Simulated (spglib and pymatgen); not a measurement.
**Cs2Pt: a form to analyse**

A powder of Cs$_{2}$Pt is hexagonal.

Simulated powder pattern, Cu Kα, λ = 1.54184 Å (kinematic, ideal powder, no thermal factors, no anomalous dispersion; the 18 strongest lines at most, above 1 %, up to 2θ = 90°):

```json
[
 {"2θ (°)": "20.94", "I/Imax (%)": "7.2"},
 {"2θ (°)": "22.52", "I/Imax (%)": "13"},
 {"2θ (°)": "28.74", "I/Imax (%)": "99"},
 {"2θ (°)": "30.79", "I/Imax (%)": "100"},
 {"2θ (°)": "38.48", "I/Imax (%)": "20"},
 {"2θ (°)": "42.63", "I/Imax (%)": "34"},
 {"2θ (°)": "45.97", "I/Imax (%)": "11"},
 {"2θ (°)": "53.50", "I/Imax (%)": "35"},
 {"2θ (°)": "54.76", "I/Imax (%)": "20"},
 {"2θ (°)": "56.35", "I/Imax (%)": "36"},
 {"2θ (°)": "59.95", "I/Imax (%)": "5.7"},
 {"2θ (°)": "64.15", "I/Imax (%)": "12"},
 {"2θ (°)": "71.77", "I/Imax (%)": "15"},
 {"2θ (°)": "74.21", "I/Imax (%)": "16"},
 {"2θ (°)": "74.52", "I/Imax (%)": "6.6"},
 {"2θ (°)": "82.47", "I/Imax (%)": "12"},
 {"2θ (°)": "88.23", "I/Imax (%)": "8.9"},
 {"2θ (°)": "89.25", "I/Imax (%)": "11"}
]
```

Assign Miller indices and find the cell.

Centring P, a = b = 5.807 Å, c = 7.897 Å, α = β = 90.00°, γ = 120.00°. Lines: 20.94° (1 0 -1 1), 22.52° (0002), 28.74° (1 0 -1 2), 30.79° (1 1 -2 0), 38.48° (1 1 -2 2), 42.63° (2 0 -2 2), 45.97° (0004), 53.50° (2 1 -3 2), 54.76° (3 0 -3 0), 56.35° (1 1 -2 4), 59.95° (3 0 -3 2), 64.15° (2 2 -4 0), 71.77° (3 1 -4 2), 74.21° (3 0 -3 4), 74.52° (1 0 -1 6), 82.47° (2 2 -4 4), 88.23° (3 2 -5 2), 89.25° (4 1 -5 0). The structure behind the pattern has space group P6₃/mmc (No. 194); the lines alone need not fix it.

The structure is the DFT-relaxed one (GGA, GGA+U or r2SCAN) of Materials Project entry mp-13548. Analysis: spglib and pymatgen, 0.01 Å.
